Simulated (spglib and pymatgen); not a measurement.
The cell below is in an arbitrary setting: basis, origin, orientation and order of atoms are not standard.

```yaml
crystal:
  lattice:
    - [-1.91094, 10.82278, -1.14054]
    - [0.01631, 21.69640, -0.77312]
    - [1.52581, -0.13937, -3.87896]
  atoms:
    - { symbol: Ge, position: [0.22589, 0.22698, 0.22163] }
    - { symbol: Ge, position: [0.22589, 0.06799, 0.72163] }
    - { symbol: Ge, position: [0.22589, 0.49943, 0.72163] }
    - { symbol: Ge, position: [0.22589, 0.34044, 0.22163] }
    - { symbol: Ge, position: [0.22589, 0.84041, 0.72163] }
    - { symbol: Ge, position: [0.22589, 0.72701, 0.72163] }
    - { symbol: Nd, position: [0.22589, 0.95200, 0.22163] }
    - { symbol: Nd, position: [0.22589, 0.61542, 0.22163] }
    - { symbol: Ni, position: [0.22589, 0.39195, 0.72163] }
    - { symbol: Ni, position: [0.22589, 0.17547, 0.72163] }
```

Question: Find the space group, the conventional cell and the occupied Wyckoff positions.

Answer: Orthorhombic, point group mmm, Pearson symbol oS20; the primitive cell holds 10 atoms. Sites, in one of the equivalent choices of origin:

Space group Cmmm (No. 65); a = 4.124 Å, b = 21.710 Å, c = 4.171 Å, α = 90.00°, β = 90.00°, γ = 90.00°

```
atom  site  symmetry       x       y       z
----  ----  --------  ------  ------  ------
Nd      4j       m2m  0.5000  0.1683  0.5000
Ni      4i       m2m  0.0000  0.1082  0.0000
Ge      4j       m2m  0.5000  0.4433  0.5000
Ge      4i       m2m  0.0000  0.4433  0.0000
Ge      4i       m2m  0.0000  0.2157  0.0000
```

Structure: Materials Project mp-1079171, relaxed with DFT. By spglib and pymatgen, symprec 0.01 Å.
